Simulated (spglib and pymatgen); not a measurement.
# Ti(CrS₂)₂ in C2/m

Space group C2/m (No. 12); a = 13.0230 Å, b = 3.4700 Å, c = 6.1493 Å, α = γ = 90.00°, β = 117.71°

| atom | site | symmetry | x | y | z |
|---|---|---|---|---|---|
| Ti | 2a | 2/m | 0.0000 | 0.0000 | 0.0000 |
| Cr | 4i | m | 0.2639 | 0.0000 | 0.2782 |
| S | 4i | m | 0.3649 | 0.0000 | 0.0249 |
| S | 4i | m | 0.1292 | 0.0000 | 0.4474 |

Q: Generate every atomic position in the conventional cell.

A: 14 atoms, in fractional coordinates:

```csv
atom,x,y,z
Ti,0.0000,0.0000,0.0000
Ti,0.5000,0.5000,0.0000
Cr,0.2361,0.5000,0.7218
Cr,0.2639,0.0000,0.2782
Cr,0.7361,0.0000,0.7218
Cr,0.7639,0.5000,0.2782
S,0.1351,0.5000,0.9751
S,0.3649,0.0000,0.0249
S,0.6351,0.0000,0.9751
S,0.8649,0.5000,0.0249
S,0.1292,0.0000,0.4474
S,0.3708,0.5000,0.5526
S,0.6292,0.5000,0.4474
S,0.8708,0.0000,0.5526
```

Structure: Materials Project mp-1078058, relaxed with DFT. By spglib and pymatgen, symprec 0.01 Å.
